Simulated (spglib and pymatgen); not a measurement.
```
CELL_PARAMETERS angstrom
      1.94627   -10.42756     0.00000
      1.94627    10.42756     0.00000
      0.00000     0.00000     3.92261
ATOMIC_POSITIONS crystal
  Er 0.33135 0.66865 0.50000
  Er 0.66865 0.33135 0.50000
  Si 0.44361 0.55639 0.00000
  Si 0.55639 0.44361 0.00000
  Si 0.21773 0.78227 0.00000
  Si 0.78227 0.21773 0.00000
  Si 0.94361 0.05639 0.50000
  Si 0.05639 0.94361 0.50000
  Ni 0.11070 0.88930 0.00000
  Ni 0.88930 0.11070 0.00000
```

Compute the reciprocal basis b1, b2, b3 (a_i·b_j = 2π δ_ij).

rows in 1/Å:
```
 1.6142  -0.3013   0.0000
 1.6142   0.3013   0.0000
 0.0000   0.0000   1.6018
```

Zone volume 1.558 Å⁻³.

How many irreducible k-points remain of a Γ-centred 6×6×6 mesh, with time reversal?

52 of 216.

Coordinates from mp-12386 of the Materials Project (computed, not measured). (spglib and pymatgen; tolerance 0.01 Å.)
